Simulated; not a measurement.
A run for the program: R-BLYP/def2-TZVPP on C4H10O (SMILES CCOCC), a point of a torsion scan.

Input for the program:
```yaml
crystal:
  periodic: [false, false, false]
  atoms:
    - {symbol: C, position_ang: [2.34914365, -0.13590874, 0.12707479]}
    - {symbol: C, position_ang: [0.93609727, 0.42533417, 0.12100105]}
    - {symbol: O, position_ang: [0.09209580, -0.49105096, 0.78449600]}
    - {symbol: C, position_ang: [-1.25995382, -0.10577294, 0.86199080]}
    - {symbol: C, position_ang: [-2.02238647, -0.22184910, -0.45769149]}
    - {symbol: H, position_ang: [2.68249010, -0.28792881, 1.14982871]}
    - {symbol: H, position_ang: [2.36596871, -1.09303440, -0.38632208]}
    - {symbol: H, position_ang: [3.02547241, 0.55203899, -0.37278007]}
    - {symbol: H, position_ang: [0.90484249, 1.39957606, 0.63616564]}
    - {symbol: H, position_ang: [0.60474580, 0.57915166, -0.91610938]}
    - {symbol: H, position_ang: [-1.33707882, 0.92349707, 1.24695079]}
    - {symbol: H, position_ang: [-1.69824325, -0.78602904, 1.59752528]}
    - {symbol: H, position_ang: [-3.08123066, -0.05656673, -0.27866943]}
    - {symbol: H, position_ang: [-1.88499521, -1.21572417, -0.87613624]}
    - {symbol: H, position_ang: [-1.67689424, 0.51355527, -1.18020332]}
basis:
  gaussian:
    orbitals: def2-TZVPP
hamiltonian:
  xc: {name: BLYP}
scf: {lower_state_search: off}
```

Output:

```
WARN dft: RAYON_NUM_THREADS=1 ignored (pool sized by the plan → 1); use --threads N
Functional definition: BLYP
these checks for a lower state are left out or cut short: stability, starts, cluster_reference, orbital_swaps, neighbouring_geometries, increment
integrals: 0.22 GiB planned
1461 factors; their error is unknown
mean field: 1.71 GiB planned
mean field evaluation 1: about -6338.7198 eV, gradient 9.1e1 eV
mean field evaluation 2: about -6301.9147 eV, gradient 1.5e2 eV
mean field evaluation 4: about -6357.1652 eV, gradient 1.7e1 eV
mean field evaluation 8: about -6357.6591 eV, gradient 3.0e-1 eV
mean field evaluation 16: about -6357.6111 eV, gradient 5.9e-4 eV
mean field -6357.61108030 eV, -233.6378978573 hartree, gradient 1.1e-6 eV, S^2 0.000000; 0 other end points of the search recorded, 0 dependent functions left out
reference -6357.61151298 eV, -233.6379137582 hartree; 21, 21 occupied and 274, 274 virtual orbitals, 1461 factors
Total energy: -6357.61151298 eV, -233.6379137582 hartree
Checks for a lower state left out: stability, starts, cluster_reference, orbital_swaps, neighbouring_geometries, increment
```

Self-consistency was reached.

Cost: about 3 core-seconds (a rough figure).
